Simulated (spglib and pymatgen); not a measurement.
Space group Cmcm (No. 63); a = 2.905 Å, b = 7.584 Å, c = 2.921 Å, α = β = γ = 90.00°

```tsv
atom	site	symmetry	x	y	z
Fe	4c	m2m	0.0000	0.1458	0.7500
B	4c	m2m	0.0000	0.5666	0.2500
```

In the conventional cell, repeated periodically, the Fe atom at (0.0000, 0.1458, 0.7500) of the first cell is replaced by Sc; no atom relaxes.

Q: What space group results, and how do the sites split?

A: Orthorhombic, point group mm2 (order 4, from 8), Pearson symbol oP8. Geometry alone; nothing is said of energy. Sites in one of the equivalent settings:

Space group Pmm2 (No. 25); a = 2.905 Å, b = 2.921 Å, c = 7.584 Å, α = β = γ = 90.00°

```tsv
atom	site	symmetry	x	y	z
Fe	1c	mm2	0.5000	0.0000	0.3542
Fe	1b	mm2	0.0000	0.5000	0.1458
B	1c	mm2	0.5000	0.0000	0.0666
B	1b	mm2	0.0000	0.5000	0.4334
Sc	1a	mm2	0.0000	0.0000	0.8542
Fe	1d	mm2	0.5000	0.5000	0.6458
B	1a	mm2	0.0000	0.0000	0.5666
B	1d	mm2	0.5000	0.5000	0.9334
```

The structure is the DFT-relaxed one (GGA, GGA+U or r2SCAN) of Materials Project entry mp-1007881. Worked out with spglib and pymatgen to 0.01 Å.
